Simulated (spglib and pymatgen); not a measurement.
KFe(MoO4)2: a form to analyse

Space group P-3m1 (No. 164); a = 5.677 Å, b = 5.677 Å, c = 7.023 Å, α = 90.00°, β = 90.00°, γ = 120.00°

```json
[
 {"atom": "K", "site": "1a", "symmetry": "-3m.", "x": "0.0000", "y": "0.0000", "z": "0.0000"},
 {"atom": "Fe", "site": "1b", "symmetry": "-3m.", "x": "0.0000", "y": "0.0000", "z": "0.5000"},
 {"atom": "Mo", "site": "2d", "symmetry": "3m.", "x": "0.3333", "y": "0.6667", "z": "0.2516"},
 {"atom": "O", "site": "2d", "symmetry": "3m.", "x": "0.3333", "y": "0.6667", "z": "0.0066"},
 {"atom": "O", "site": "6i", "symmetry": ".m.", "x": "0.1619", "y": "0.3238", "z": "0.3314"}
]
```

Problem. Treat the ions as point charges K +1, Fe +3, Mo +6, O -2: what are the Madelung potentials and the lattice sum per formula unit?

Solution. Ewald energy -633.99 eV per KFe(MoO4)2 (-61171 kJ/mol). Potentials: K (1a) -11.76 V, Fe (1b) -38.74 V, Mo (2d) -58.85 V, O (2d) 26.22 V, O (6i) 27.41 V (zero of potential: the cell average). This is the point-charge term alone, without repulsion, polarisation or covalency.

Structure: Materials Project mp-19362, relaxed with DFT. By spglib and pymatgen, symprec 0.01 Å.
